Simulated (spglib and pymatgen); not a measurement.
Total pair distribution g(r) of the ideal crystal, all pairs weighted alike, broadened by a Gaussian of σ = 0.08 Å:

```
r (Å) | g(r)
      2.3 |  0.00
      2.4 |  0.01
      2.5 | # 0.15
      2.6 | ###### 0.68
      2.7 | ########### 1.18
      2.8 | ####### 0.79
      2.9 | #### 0.40
      3.0 | ############ 1.38
      3.1 | ############################ 3.11
      3.2 | ############################## 3.36
      3.3 | ################# 1.91
      3.4 | ##### 0.56
      3.5 | # 0.07
      3.6 | # 0.11
      3.7 | ##### 0.59
      3.8 | ########## 1.07
      3.9 | ####### 0.81
      4.0 | ### 0.33
      4.1 | ##### 0.51
      4.2 | ################## 2.06
      4.3 | ############################# 3.31
      4.4 | ############################# 3.29
      4.5 | ################### 2.18
      4.6 | ######## 0.88
      4.7 | ### 0.35
      4.8 | #### 0.46
      4.9 | ### 0.37
      5.0 | ### 0.36
      5.1 | ######### 1.05
      5.2 | ############ 1.33
      5.3 | ##### 0.61
      5.4 | ### 0.36
      5.5 | ####### 0.80
      5.6 | ######## 0.85
      5.7 | ##### 0.61
      5.8 | ### 0.34
      5.9 | ## 0.24
      6.0 | ##### 0.57
```

Problem. To which candidate does the pair distribution belong?
(A) Y(BRh)4, P4₂/nmc, origin choice 1 (No. 137), a = b = 5.3471 Å, c = 7.4709 Å, α = β = γ = 90.00°
(B) Y6RhI10, P-1 (No. 2), a = 7.6983 Å, b = 9.6133 Å, c = 9.7236 Å, α = 107.33°, β = 97.04°, γ = 104.74°
(C) Y2Si5Rh3, C2/c (No. 15), a = 11.0808 Å, b = 11.7607 Å, c = 5.6672 Å, α = γ = 90.00°, β = 118.18°

Solution. B, Y6RhI10, P-1 (No. 2), a = 7.6983 Å, b = 9.6133 Å, c = 9.7236 Å, α = 107.33°, β = 97.04°, γ = 104.74°

Other candidates: Y2Si5Rh3, DFT-relaxed, Materials Project mp-9882; Y(BRh)4, DFT-relaxed, Materials Project mp-5984.

The structure is the DFT-relaxed one (GGA, GGA+U or r2SCAN) of Materials Project entry mp-1207685. Worked out with spglib and pymatgen to 0.01 Å.
